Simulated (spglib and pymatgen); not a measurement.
```cif
data_K16Ni24S32
_chemical_formula_sum 'K16 Ni24 S32'
_space_group_name_H-M_alt 'Fddd :1'
_space_group_IT_number 70
_space_group_name_Hall 'F 2 2 -1d'
_cell_length_a 5.72599
_cell_length_b 10.03076
_cell_length_c 25.95361
_cell_angle_alpha 90.000
_cell_angle_beta 90.000
_cell_angle_gamma 90.000
loop_
_atom_site_label
_atom_site_type_symbol
_atom_site_symmetry_multiplicity
_atom_site_Wyckoff_symbol
_atom_site_fract_x
_atom_site_fract_y
_atom_site_fract_z
_atom_site_occupancy
K1 K 16 g 0.00000 0.00000 0.42136 1
Ni1 Ni 16 g 0.00000 0.00000 0.24944 1
Ni2 Ni 8 a 0.00000 0.00000 0.00000 1
S1 S 32 h 0.25393 0.08376 0.19444 1
```

How many optical modes are there at Γ, of which symmetry, and which show in IR and Raman spectra?

Point group mmm, 18 atoms in the primitive cell, 54 modes. Γ = 5Ag + 6B1g + 8B2g + 8B3g + 5Au + 6B1u + 8B2u + 8B3u. Acoustic: B1u + B2u + B3u. IR active: 5B1u + 7B2u + 7B3u. Raman active: 5Ag + 6B1g + 8B2g + 8B3g. Silent: 5Au. (Labels as in phonopy's character tables, standard setting.)

Structure: Materials Project mp-17228, relaxed with DFT. Analysis: spglib and pymatgen, 0.01 Å.
